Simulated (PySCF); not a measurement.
Gas-phase reaction: ZrCl4.H2O → ZrOCl2 + 2 H + Cl2

Method: PySCF energies (xtb for GFN2) plus ideal-gas RRHO corrections (1 bar). † marks an energy on the PBE0/def2-TZVP geometry and frequencies; other levels use their own. Open shells (unrestricted): H (multiplicity 2); the rest are closed-shell singlets. GFN2 has no spin-polarisation term. Zr: scalar-relativistic def2 core potential, no spin-orbit coupling. Adducts (ZrCl4.H2O) have no counterpoise correction, and HF, PBE, BLYP, B3LYP and PBE0 lack dispersion. ZrCl4.H2O, ZrOCl2: computed as isolated molecules; such fragments, hydroxides, amides, oligomers or adducts are transient or little studied in the gas. The harmonic model lacks anharmonicity and excited electronic states, which grow with temperature; levels with a mode under 35 cm⁻¹ are left out. Soft modes under 120 cm⁻¹ make the harmonic entropy rough for ZrCl4.H2O, ZrOCl2.

ΔH° and ΔS° at 298 K: GFN2-xTB 1204 kJ, 330 J/K; HF/def2-TZVP† 917 kJ, 350 J/K; M06-2X/def2-TZVP† 1003 kJ, 350 J/K; PBE0/def2-QZVP† 963 kJ, 350 J/K.

Question: With the heat capacities included, give log10 K (1 bar) at 600, 800, 1400, 1600, 1800 K from GFN2-xTB, HF/def2-TZVP†, M06-2X/def2-TZVP†, PBE0/def2-QZVP†.

Answer: 
```json
[
 {"T (K)": "600", "GFN2-xTB": "-87.5", "HF/def2-TZVP†": "-61.5", "M06-2X/def2-TZVP†": "-68.9", "PBE0/def2-QZVP†": "-65.5"},
 {"T (K)": "800", "GFN2-xTB": "-61.3", "HF/def2-TZVP†": "-41.5", "M06-2X/def2-TZVP†": "-47.1", "PBE0/def2-QZVP†": "-44.5"},
 {"T (K)": "1400", "GFN2-xTB": "-27.7", "HF/def2-TZVP†": "-15.9", "M06-2X/def2-TZVP†": "-19.1", "PBE0/def2-QZVP†": "-17.6"},
 {"T (K)": "1600", "GFN2-xTB": "-22.1", "HF/def2-TZVP†": "-11.6", "M06-2X/def2-TZVP†": "-14.4", "PBE0/def2-QZVP†": "-13.1"},
 {"T (K)": "1800", "GFN2-xTB": "-17.8", "HF/def2-TZVP†": "-8.3", "M06-2X/def2-TZVP†": "-10.8", "PBE0/def2-QZVP†": "-9.6"}
]
```
